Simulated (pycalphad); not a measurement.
Nb-Ti solution, phase BCC_A2, at 2277 °C; mixing quantities and activities refer to the pure elements in the same phase at that temperature, stable or not. Over part of the range this solution is metastable.

Computed with pycalphad from the COST 507 light-alloy database (1999), at 1 atm. The database dates from 1999; later assessments differ in places, in temperatures and in the compounds included.

| x(Ti) | ΔH mix (kJ/mol) | ΔG mix (kJ/mol) | excess S (J/mol/K) | a(Nb) | a(Ti) |
|---|---|---|---|---|---|
| 0.02 | 0.32 | -1.76 | -0.00 | 0.980 | 0.0415 |
| 0.05 | 0.76 | -3.45 | -0.00 | 0.953 | 0.0970 |
| 0.1 | 1.40 | -5.49 | -0.00 | 0.910 | 0.176 |
| 0.2 | 2.38 | -8.23 | 0.00 | 0.830 | 0.302 |
| 0.3 | 3.02 | -9.93 | 0.00 | 0.753 | 0.407 |
| 0.4 | 3.38 | -10.89 | 0.00 | 0.673 | 0.501 |
| 0.5 | … | … | 0.00 | … | … |
| 0.6 | 3.38 | -10.89 | 0.00 | 0.501 | 0.673 |
| 0.7 | … | … | 0.00 | … | … |
| 0.8 | 2.38 | -8.23 | 0.00 | 0.302 | 0.830 |
| 0.9 | 1.40 | -5.49 | -0.00 | 0.176 | 0.910 |
| 0.95 | 0.76 | -3.45 | -0.00 | 0.0970 | 0.953 |
| 0.98 | 0.32 | -1.76 | -0.00 | 0.0415 | 0.980 |

Task: What belongs in the gaps?

Result: 
- 0.5, ΔH mix (kJ/mol): 3.50
- 0.5, ΔG mix (kJ/mol): -11.20
- 0.5, a(Nb): 0.590
- 0.5, a(Ti): 0.590
- 0.7, ΔH mix (kJ/mol): 3.02
- 0.7, ΔG mix (kJ/mol): -9.93
- 0.7, a(Nb): 0.407
- 0.7, a(Ti): 0.753

BCC_A2 is bcc.
